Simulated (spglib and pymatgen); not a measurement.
## ZnCu$_{3}$: one structure

The cell below is in an arbitrary setting: basis, origin, orientation and order of atoms are not standard.

```yaml
crystal:
  lattice:
    - [-6.01171, -1.26151, -6.27285]
    - [-7.11995, 2.61498, -4.42140]
    - [-5.67814, 1.26882, -6.05544]
  atoms:
    - { symbol: Cu, position: [0.94584, 0.05645, 0.79275] }
    - { symbol: Cu, position: [0.94584, 0.05645, 0.30089] }
    - { symbol: Cu, position: [0.27918, 0.72312, 0.54682] }
    - { symbol: Zn, position: [0.27918, 0.72312, 0.04682] }
```

Task: Reduce this cell to its standard setting and name the space group.

Result: Hexagonal, point group -6m2, Pearson symbol hP4; the primitive cell holds 4 atoms. Sites, in one of the equivalent choices of origin:

Space group P-6m2 (No. 187); a = 2.561 Å, b = 2.561 Å, c = 8.398 Å, α = 90.00°, β = 90.00°, γ = 120.00°

```
atom  site  symmetry       x       y       z
----  ----  --------  ------  ------  ------
Zn      1e      -6m2  0.6667  0.3333  0.0000
Cu      1f      -6m2  0.6667  0.3333  0.5000
Cu      2h       3m.  0.3333  0.6667  0.2541
```

Structure: Materials Project mp-1215518, relaxed with DFT. By spglib and pymatgen, symprec 0.01 Å.
